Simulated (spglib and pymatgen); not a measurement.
Space group C2/c (No. 15); a = 10.0212 Å, b = 5.3935 Å, c = 14.0023 Å, α = γ = 90.00°, β = 90.02°

| atom | site | symmetry | x | y | z |
|---|---|---|---|---|---|
| Na | 4e | 2 | 0.0000 | 0.0731 | 0.2500 |
| Fe | 4a | -1 | 0.0000 | 0.0000 | 0.0000 |
| Mo | 8f | 1 | 0.3258 | 0.0332 | 0.3822 |
| O | 8f | 1 | 0.0997 | 0.3111 | 0.0386 |
| O | 8f | 1 | 0.1530 | 0.0931 | 0.4154 |
| O | 8f | 1 | 0.0771 | 0.1793 | 0.6153 |
| O | 8f | 1 | 0.1666 | 0.4055 | 0.2323 |

Problem. Decompose the zone-centre vibrations into irreducible representations and say which are IR or Raman active.

Solution. Point group 2/m, 24 atoms in the primitive cell, 72 modes. Γ = 16Ag + 17Bg + 19Au + 20Bu. Acoustic: Au + 2Bu. IR active: 18Au + 18Bu. Raman active: 16Ag + 17Bg. Silent: none. (Labels as in phonopy's character tables, standard setting.)

Problem. State what symmetry allows for the dielectric, piezoelectric and elastic tensors.

Solution. 
- Point group: 2/m
- Centre of inversion: yes
- Chiral (Sohncke) group: no
- Spontaneous polarisation: forbidden
- Dielectric tensor: 4 independent; non-zero ε11, ε22, ε33, ε13
- Piezoelectric tensor: all zero
- Elastic tensor: 13 independent; non-zero C11, C12, C13, C15, C22, C23, C25, C33, C35, C44, C46, C55, C66

(Cartesian frame: b along y, a along x; Voigt indices.)

Coordinates from mp-1190931 of the Materials Project (computed, not measured). Worked out with spglib and pymatgen to 0.01 Å.
